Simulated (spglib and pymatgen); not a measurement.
Space group P2₁/c (No. 14); a = 9.681 Å, b = 5.714 Å, c = 9.691 Å, α = γ = 90.00°, β = 109.71°

| atom | site | symmetry | x | y | z |
|---|---|---|---|---|---|
| La | 4e | 1 | 0.3687 | 0.0526 | 0.1182 |
| La | 4e | 1 | 0.8703 | 0.4481 | 0.1191 |
| Ni | 2d | -1 | 0.5000 | 0.0000 | 0.5000 |
| Ni | 2a | -1 | 0.0000 | 0.0000 | 0.0000 |
| Rh | 4e | 1 | 0.7491 | 0.0007 | 0.2499 |
| O | 4e | 1 | 0.1280 | 0.2969 | 0.0796 |
| O | 4e | 1 | 0.6273 | 0.2029 | 0.0784 |
| O | 4e | 1 | 0.3246 | 0.2080 | 0.3739 |
| O | 4e | 1 | 0.1742 | 0.7905 | 0.1264 |
| O | 4e | 1 | 0.4201 | 0.4751 | 0.1721 |
| O | 4e | 1 | 0.0819 | 0.5242 | 0.3294 |

### Question
List all atoms of the conventional cell.

### Answer
40 atoms, in fractional coordinates:

```json
[
 {"atom": "La", "x": "0.3687", "y": "0.0526", "z": "0.1182"},
 {"atom": "La", "x": "0.3687", "y": "0.4474", "z": "0.6182"},
 {"atom": "La", "x": "0.6313", "y": "0.5526", "z": "0.3818"},
 {"atom": "La", "x": "0.6313", "y": "0.9474", "z": "0.8818"},
 {"atom": "La", "x": "0.1297", "y": "0.5519", "z": "0.8809"},
 {"atom": "La", "x": "0.1297", "y": "0.9481", "z": "0.3809"},
 {"atom": "La", "x": "0.8703", "y": "0.0519", "z": "0.6191"},
 {"atom": "La", "x": "0.8703", "y": "0.4481", "z": "0.1191"},
 {"atom": "Ni", "x": "0.5000", "y": "0.0000", "z": "0.5000"},
 {"atom": "Ni", "x": "0.5000", "y": "0.5000", "z": "0.0000"},
 {"atom": "Ni", "x": "0.0000", "y": "0.0000", "z": "0.0000"},
 {"atom": "Ni", "x": "0.0000", "y": "0.5000", "z": "0.5000"},
 {"atom": "Rh", "x": "0.2509", "y": "0.5007", "z": "0.2501"},
 {"atom": "Rh", "x": "0.2509", "y": "0.9993", "z": "0.7501"},
 {"atom": "Rh", "x": "0.7491", "y": "0.0007", "z": "0.2499"},
 {"atom": "Rh", "x": "0.7491", "y": "0.4993", "z": "0.7499"},
 {"atom": "O", "x": "0.1280", "y": "0.2031", "z": "0.5796"},
 {"atom": "O", "x": "0.1280", "y": "0.2969", "z": "0.0796"},
 {"atom": "O", "x": "0.8720", "y": "0.7031", "z": "0.9204"},
 {"atom": "O", "x": "0.8720", "y": "0.7969", "z": "0.4204"},
 {"atom": "O", "x": "0.3727", "y": "0.7029", "z": "0.4216"},
 {"atom": "O", "x": "0.3727", "y": "0.7971", "z": "0.9216"},
 {"atom": "O", "x": "0.6273", "y": "0.2029", "z": "0.0784"},
 {"atom": "O", "x": "0.6273", "y": "0.2971", "z": "0.5784"},
 {"atom": "O", "x": "0.3246", "y": "0.2080", "z": "0.3739"},
 {"atom": "O", "x": "0.3246", "y": "0.2920", "z": "0.8739"},
 {"atom": "O", "x": "0.6754", "y": "0.7080", "z": "0.1261"},
 {"atom": "O", "x": "0.6754", "y": "0.7920", "z": "0.6261"},
 {"atom": "O", "x": "0.1742", "y": "0.7095", "z": "0.6264"},
 {"atom": "O", "x": "0.1742", "y": "0.7905", "z": "0.1264"},
 {"atom": "O", "x": "0.8258", "y": "0.2095", "z": "0.8736"},
 {"atom": "O", "x": "0.8258", "y": "0.2905", "z": "0.3736"},
 {"atom": "O", "x": "0.4201", "y": "0.0249", "z": "0.6721"},
 {"atom": "O", "x": "0.4201", "y": "0.4751", "z": "0.1721"},
 {"atom": "O", "x": "0.5799", "y": "0.5249", "z": "0.8279"},
 {"atom": "O", "x": "0.5799", "y": "0.9751", "z": "0.3279"},
 {"atom": "O", "x": "0.0819", "y": "0.5242", "z": "0.3294"},
 {"atom": "O", "x": "0.0819", "y": "0.9758", "z": "0.8294"},
 {"atom": "O", "x": "0.9181", "y": "0.0242", "z": "0.1706"},
 {"atom": "O", "x": "0.9181", "y": "0.4758", "z": "0.6706"}
]
```

The structure is the DFT-relaxed one (GGA, GGA+U or r2SCAN) of Materials Project entry mp-1223214. By spglib and pymatgen, symprec 0.01 Å.
